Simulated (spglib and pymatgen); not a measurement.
Simulated powder pattern, Co Kα, λ = 1.79026 Å (kinematic, ideal powder, no thermal factors, no anomalous dispersion; the 14 strongest lines at most, above 1 %, up to 2θ = 90°):

```tsv
2θ (°)	I/Imax (%)
19.89	24
32.76	100
38.62	16
47.00	19
51.51	7.9
58.47	39
62.40	5.7
68.66	13
72.28	5.8
78.18	18
81.65	2.2
87.37	4.7
```

**Question.** Which structure gives this pattern?
A) CsSi2HO5, P2₁2₁2₁ (No. 19), a = 5.0464 Å, b = 9.0745 Å, c = 13.2044 Å, α = β = γ = 90.00°
B) CsSi2HO5, Pnma (No. 62), a = 5.0492 Å, b = 8.9841 Å, c = 13.0407 Å, α = β = γ = 90.00°
C) Cs2TlSiH6, Fm-3m (No. 225), a = b = c = 8.9788 Å, α = β = γ = 90.00°

**Answer.** C, Cs2TlSiH6, Fm-3m (No. 225), a = b = c = 8.9788 Å, α = β = γ = 90.00°

Other candidates: CsSi2HO5, DFT-relaxed, Materials Project mp-557780; CsSi2HO5, DFT-relaxed, Materials Project mp-1226125.

Coordinates from mp-989560 of the Materials Project (computed, not measured). Worked out with spglib and pymatgen to 0.01 Å.
